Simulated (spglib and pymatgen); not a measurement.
In₆S₇ structure problem

This cell was written in a non-standard basis with a shifted origin.

```xyz
26
Lattice="-8.3280 15.1258 4.4626 0.7335 0.5166 -3.8027 -7.9798 -1.5235 -5.7606" Properties=species:S:1:pos:R:3 pbc="T T T"
In   -13.3696     9.5867    -5.2850
In    -6.1454    -0.1141    -5.2092
In    -4.8655     6.9545    -1.9949
In   -11.2210    11.1699    -2.6483
In    -3.7411     3.3899    -4.2695
In   -11.7782    14.4959    -0.2968
In    -8.0786    13.8345     0.3270
In    -7.1840     3.7373    -2.8792
In    -9.7028     8.0956    -4.7802
In    -9.8792     4.2530    -3.3291
In    -0.8749     2.2733    -1.8611
In    -7.5543     9.6787    -2.1435
S    -13.1762    11.3804    -0.9897
S     -5.3734     1.9605    -2.7713
S     -7.9560     1.6627    -5.3171
S     -7.3859    11.4790     2.1478
S     -8.4812     7.3685    -2.6362
S     -9.7876    10.0936    -0.5108
S    -10.2900    13.5587    -2.1442
S     -1.9429     1.4384    -4.1877
S     -2.6731     4.2248    -1.9429
S     -6.9348    -1.0357    -7.4939
S    -11.8698     8.6553    -3.1150
S     -6.2917     8.7935    -0.0131
S    -10.6339     5.7068    -5.2843
S     -5.6611     5.1754    -4.3973
```

**Question.** Determine the space group and list the independent atoms.

**Answer.** Monoclinic, point group 2/m, Pearson symbol mP26; the primitive cell holds 26 atoms. Sites, in one of the equivalent choices of origin:

Space group P2₁/m (No. 11); a = 9.1607 Å, b = 3.9071 Å, c = 17.4010 Å, α = γ = 90.00°, β = 101.94°

```
atom  site  symmetry       x       y       z
----  ----  --------  ------  ------  ------
In      2e         m  0.1837  0.2500  0.8117
In      2e         m  0.0682  0.7500  0.1225
In      2e         m  0.0240  0.7500  0.6034
In      2e         m  0.6727  0.2500  0.5315
In      2e         m  0.3549  0.2500  0.0464
In      2e         m  0.4681  0.7500  0.2760
S       2e         m  0.2464  0.2500  0.1747
S       2e         m  0.4638  0.2500  0.4106
S       2e         m  0.5574  0.7500  0.0898
S       2e         m  0.7605  0.2500  0.2720
S       2e         m  0.8341  0.2500  0.0039
S       2e         m  0.1162  0.7500  0.3483
S       2e         m  0.1686  0.2500  0.5322
```

Coordinates from mp-555853 of the Materials Project (computed, not measured). Worked out with spglib and pymatgen to 0.01 Å.
